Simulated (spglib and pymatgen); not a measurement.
BaPdS2 structure problem

The cell below is in an arbitrary setting: basis, origin, orientation and order of atoms are not standard.

```
BaPdS2
1.0
    4.45586     8.42534     7.59771
    2.16689     3.77909     9.87749
    6.42130     4.99485     2.57966
Ba Pd S
2 2 4
Cartesian
  7.90017  10.37135  11.83575
  6.09934   6.90354   9.98375
  9.22769  12.85012  14.70861
  5.91631   6.74790   5.97101
  2.55930   3.63250   6.78655
  4.11255   6.66851   7.50995
  1.29877   1.83245   1.85241
  5.01891   8.64755  12.45330
```

Q: Determine the space group and list the independent atoms.

A: Orthorhombic, point group mmm, Pearson symbol oS16; the primitive cell holds 8 atoms. Sites, in one of the equivalent choices of origin:

Space group Cmcm (No. 63); a = 6.8342 Å, b = 10.7955 Å, c = 5.6590 Å, α = 90.00°, β = 90.00°, γ = 90.00°

| atom | site | symmetry | x | y | z |
|---|---|---|---|---|---|
| Ba | 4c | m2m | 0.0000 | 0.6514 | 0.2500 |
| Pd | 4a | 2/m.. | 0.0000 | 0.0000 | 0.0000 |
| S | 8g | ..m | 0.2645 | 0.4057 | 0.2500 |

Structure: Materials Project mp-4009, relaxed with DFT. Analysis: spglib and pymatgen, 0.01 Å.
